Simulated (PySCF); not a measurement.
Gas-phase reaction: 2 Br2 + 4 SiF3 ⇌ SiBr4 + 3 SiF4

Method: PySCF energies plus ideal-gas RRHO corrections (1 bar). 'Table' is the NASA 1993 thermochemical table (part measured, part estimated). After a fit of one offset per element over all species, the range-separated, M06-2X, PBE0/def2-QZVP and CCSD(T)/def2-TZVPP enthalpies, where run, lie to one side of the table for SiF3 (+99 kJ/mol): a fault of the table's entry, another state or a shared error of the levels is possible; this was not checked at source. † marks an energy on the PBE0/def2-TZVP geometry and frequencies; other levels use their own. MP2 and CCSD(T) freeze the core. 6-31G* has spherical d functions here. Open shells (unrestricted): SiF3 (multiplicity 2); the rest are closed-shell singlets. B3LYP is the form with VWN-RPA correlation. Br: all electrons, no relativistic terms. For this reaction the table lies outside the span of B3LYP, M06-2X, MP2, PBE0, r2SCAN, ωB97M-V, ωB97X-V in their largest bases here; which side is off was not settled. MP2 isn't extrapolated to the basis-set limit; its ΔH°(298 K) is -1334.4 kJ in def2-SVP and -1357.2 kJ in def2-TZVPP. CCSD(T) isn't extrapolated to the basis-set limit. The harmonic model lacks anharmonicity and excited electronic states, which grow with temperature; levels with a mode under 35 cm⁻¹ are left out. Soft modes under 120 cm⁻¹ make the harmonic entropy rough for SiBr4. The table's entry may be an old estimate for SiF3, SiBr4 (not checked at source).

```json
[
 {"level": "table", "ΔH°(298 K), kJ": "-980.8", "minus table": "-", "ΔG°(1400 K), kJ": "-446.6"},
 {"level": "B3LYP/6-31G*", "ΔH°(298 K), kJ": "-1225.4", "minus table": "-244.6", "ΔG°(1400 K), kJ": "-692.7"},
 {"level": "B3LYP/def2-TZVP†", "ΔH°(298 K), kJ": "-1204.1", "minus table": "-223.3", "ΔG°(1400 K), kJ": "-673.6"},
 {"level": "CCSD(T)/def2-SVP†", "ΔH°(298 K), kJ": "-1297.7", "minus table": "-316.9", "ΔG°(1400 K), kJ": "-767.3"},
 {"level": "HF/def2-TZVP†", "ΔH°(298 K), kJ": "-1163.8", "minus table": "-183.0", "ΔG°(1400 K), kJ": "-633.4"},
 {"level": "M06-2X/def2-TZVP†", "ΔH°(298 K), kJ": "-1287.5", "minus table": "-306.7", "ΔG°(1400 K), kJ": "-757.1"},
 {"level": "MP2/def2-TZVPP†", "ΔH°(298 K), kJ": "-1357.2", "minus table": "-376.4", "ΔG°(1400 K), kJ": "-826.7"},
 {"level": "PBE/def2-SVP", "ΔH°(298 K), kJ": "-1197.9", "minus table": "-217.1", "ΔG°(1400 K), kJ": "-668.1"},
 {"level": "PBE0/def2-QZVP†", "ΔH°(298 K), kJ": "-1241.2", "minus table": "-260.4", "ΔG°(1400 K), kJ": "-710.7"},
 {"level": "PBE0/def2-SVP†", "ΔH°(298 K), kJ": "-1264.2", "minus table": "-283.4", "ΔG°(1400 K), kJ": "-733.8"},
 {"level": "ωB97M-V/def2-TZVP†", "ΔH°(298 K), kJ": "-1335.1", "minus table": "-354.3", "ΔG°(1400 K), kJ": "-804.6"},
 {"level": "ωB97X-V/def2-TZVP†", "ΔH°(298 K), kJ": "-1314.9", "minus table": "-334.1", "ΔG°(1400 K), kJ": "-784.4"}
]
```
